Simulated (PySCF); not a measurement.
Gas-phase reaction: SiCl3F + F2 ⇌ SiF3 + 3 Cl

Computed with PySCF (xtb for GFN2) and rigid-rotor harmonic-oscillator thermochemistry at 1 bar. † marks an energy on the PBE0/def2-TZVP geometry and frequencies; other levels use their own. MP2 and CCSD(T) freeze the core. Open shells (unrestricted): SiF3 (multiplicity 2), Cl (multiplicity 2, electronic degeneracy 6); the rest are closed-shell singlets. GFN2 has no spin-polarisation term. Spin-orbit splitting is ignored; it lowers the true energy and changes the entropy of Cl. MP2 isn't extrapolated to the basis-set limit; its ΔH°(298 K) is 224.3 kJ in def2-SVP and 260.7 kJ in def2-TZVPP. CCSD(T) isn't extrapolated to the basis-set limit; its ΔH°(298 K) is 221.0 kJ in def2-SVP and 239.4 kJ in def2-TZVPP. The harmonic model lacks anharmonicity and excited electronic states, which grow with temperature; levels with a mode under 35 cm⁻¹ are left out.

| level | ΔE electronic, kJ | ΔH°(298 K), kJ | ΔS°(298 K), J/K | ΔG°(1000 K), kJ |
|---|---|---|---|---|
| CCSD(T)/def2-SVP† | 223 | 221 | 254 | -35 |
| CCSD(T)/def2-TZVPP† | 242 | 239 | 254 | -16 |
| GFN2-xTB | 344 | 345 | 247 | 98 |
| MP2/def2-TZVPP† | 263 | 261 | 254 | 5 |
| PBE/def2-SVP | 343 | 341 | 253 | 86 |
| LDA/def2-TZVP† | 438 | 436 | 254 | 180 |
| ωB97M-V/def2-TZVP† | 299 | 297 | 254 | 42 |
ΔH° is lowest at CCSD(T)/def2-SVP† and highest at LDA/def2-TZVP†. No reference value is set beside these.
